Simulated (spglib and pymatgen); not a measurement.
Space group Immm (No. 71); a = 3.9228 Å, b = 9.0735 Å, c = 20.9871 Å, α = β = γ = 90.00°

| atom | site | symmetry | x | y | z |
|---|---|---|---|---|---|
| Sc | 8l | m.. | 0.0000 | 0.1946 | 0.4147 |
| Sc | 4i | mm2 | 0.0000 | 0.0000 | 0.2723 |
| Sc | 4i | mm2 | 0.0000 | 0.0000 | 0.1076 |
| Sc | 2d | mmm | 0.0000 | 0.5000 | 0.0000 |
| Ni | 8l | m.. | 0.0000 | 0.2749 | 0.1956 |
| Ni | 2b | mmm | 0.5000 | 0.0000 | 0.0000 |
| Ge | 8l | m.. | 0.0000 | 0.3622 | 0.3086 |
| Ge | 4g | m2m | 0.0000 | 0.1873 | 0.0000 |
| Ge | 4j | mm2 | 0.0000 | 0.5000 | 0.1336 |

### Question
Which lines does a powder of this crystal give with Cu Kα radiation (λ = 1.54184 Å)?

### Answer
Simulated powder pattern, Cu Kα, λ = 1.54184 Å (kinematic, ideal powder, no thermal factors, no anomalous dispersion; the 30 strongest lines at most, above 1 %, up to 2θ = 90°):

```
2θ (°)   d (Å)  I/Imax (%)             hkl
------  ------  ----------  --------------
8.43    10.494          46           (002)
23.35    3.810          16           (015)
24.73    3.601          12           (110)
25.46    3.498          15           (006)
35.79    2.509          42           (116)
36.62    2.454          24           (035)
37.10    2.423         100           (125)
37.77    2.382          24           (107)
38.55    2.335          87           (132)
39.69    2.271          30           (028)
39.74    2.268         7.1           (040)
43.10    2.099          27        (0 0 10)
46.29    1.961          52           (200)
46.44    1.955         9.3           (141)
47.75    1.905         7.5        (0 2 10)
48.13    1.891          36           (143)
48.77    1.867         9.2        (0 1 11)
51.68    1.769          30           (138)
52.06    1.757          12           (053)
53.40    1.716         7.4  (048)+(1 0 11)
60.42    1.532          10           (235)
62.58    1.484          14           (228)
65.09    1.433          15        (2 0 10)
66.16    1.412         7.5        (1 3 12)
72.19    1.309         8.8           (253)
74.29    1.277         8.1           (167)
74.70    1.271         8.8        (1 3 14)
76.37    1.247          12        (1 4 13)
79.65    1.204         9.2           (325)
80.56    1.192         8.9           (332)
```

Coordinates from mp-637866 of the Materials Project (computed, not measured). (spglib and pymatgen; tolerance 0.01 Å.)
